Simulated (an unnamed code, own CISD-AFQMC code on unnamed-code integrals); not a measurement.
CHNS, SMILES `N#CS` (charge 0, multiplicity 1).

Cartesian coordinates (Å):
```xyz
4

N      1.7627    -0.2697     0.0053
C      0.6629     0.0814     0.0018
S     -0.9134     0.6972    -0.0034
H     -1.5122    -0.5089    -0.0038
```
Charge 0, multiplicity 1.

Frozen-core energies in cc-pVDZ from the unnamed code at a geometry from B3LYP-D3(BJ)/def2-TZVP; the HF reference has <S^2> = 0.00 and the T1 diagnostic is 0.014.

```tsv
level	energy (Ha)	difference from CCSDTQ (mHa)
HF	-490.41426	451.01
MP2	-490.82687	38.39
CCSD	-490.84594	19.32
CCSD(T)	-490.86320	2.06
CCSDT	-490.86357	1.69
CCSDT(Q)	-490.86553	-0.26
phaseless AFQMC, CISD trial (own CISD-AFQMC code on the unnamed code integrals; ±0.40 mHa)	-490.86515	0.12
CCSDTQ	-490.86527	0.00
```
